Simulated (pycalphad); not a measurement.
Computed with pycalphad from the COST 507 light-alloy database (1999), at 1 atm. These are 1990s assessments: newer ones move some temperatures and phases. Phase fractions are per mole of atoms.

### Question
Give the equilibrium state of Zn-12.95Sn (at.%) at 470 K.

### Answer
```
T = 470.00 K, P = 101325 Pa, N = 1 mol of atoms
G = -21250 J/mol, H = 4570 J/mol, S = 54.94 J/(mol K)  (SER reference)
chemical potentials (J/mol): Zn -20655, Sn -25251
phase             fraction      x(Zn)      x(Sn)
HCP_ZN              0.8701     0.9995    0.00046
BCT_A5              0.1299     0.0059     0.9941
```

### Question
Give the equilibrium state of Zn-12.95Sn (at.%) at 610 K.

### Answer
hcp (Zn), fraction 0.739, with 0.19 Sn at.%; liquid, fraction 0.261, with 49.0 Sn at.%.

HCP_ZN is hcp (Zn); BCT_A5 is bct (Sn).
